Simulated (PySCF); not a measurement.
Gas-phase reaction: SiH₃I + 2 Si + 4 I₂ = 3 SiHI₃

Energies from PySCF, thermal terms from the rigid-rotor harmonic-oscillator model, ideal gas at 1 bar. Table values come from the NASA 1993 polynomials. After a fit of one offset per element over all species, the range-separated, M06-2X, PBE0/def2-QZVP and CCSD(T)/def2-TZVPP enthalpies, where run, lie to one side of the table for I₂ (+16 kJ/mol): a fault of the table's entry, another state or a shared error of the levels is possible; this was not checked at source. † marks an energy on the PBE0/def2-TZVP geometry and frequencies. MP2 and CCSD(T) freeze the core. Open shells (unrestricted): Si (multiplicity 3); the rest are closed-shell singlets. Spin-orbit splitting is ignored; it lowers the true energy and changes the entropy of Si. B3LYP is the form with VWN-RPA correlation. I: scalar-relativistic def2 core potential, no spin-orbit coupling. MP2 isn't extrapolated to the basis-set limit. CCSD(T) isn't extrapolated to the basis-set limit. The table's entry may be an old estimate for SiH₃I, SiHI₃ (not checked at source).

```csv
level,"ΔH°(298 K), kJ"
table,-1371.0
B3LYP/def2-TZVP†,-1307.6
BLYP/def2-TZVP†,-1250.5
CCSD(T)/def2-SVP†,(withheld)
M06-2X/def2-TZVP†,(withheld)
MP2/def2-TZVPP†,-1532.9
PBE/def2-TZVP†,-1392.8
PBE0/def2-QZVP†,-1410.7
PBE0/def2-SVP†,-1417.7
LDA/def2-TZVP†,(withheld)
ωB97X-V/def2-TZVP†,(withheld)
```

Task: What belongs in the gaps?

Result: 
- CCSD(T)/def2-SVP†, ΔH°(298 K), kJ: -1314.0
- M06-2X/def2-TZVP†, ΔH°(298 K), kJ: -1444.6
- LDA/def2-TZVP†, ΔH°(298 K), kJ: -1578.4
- ωB97X-V/def2-TZVP†, ΔH°(298 K), kJ: -1461.4
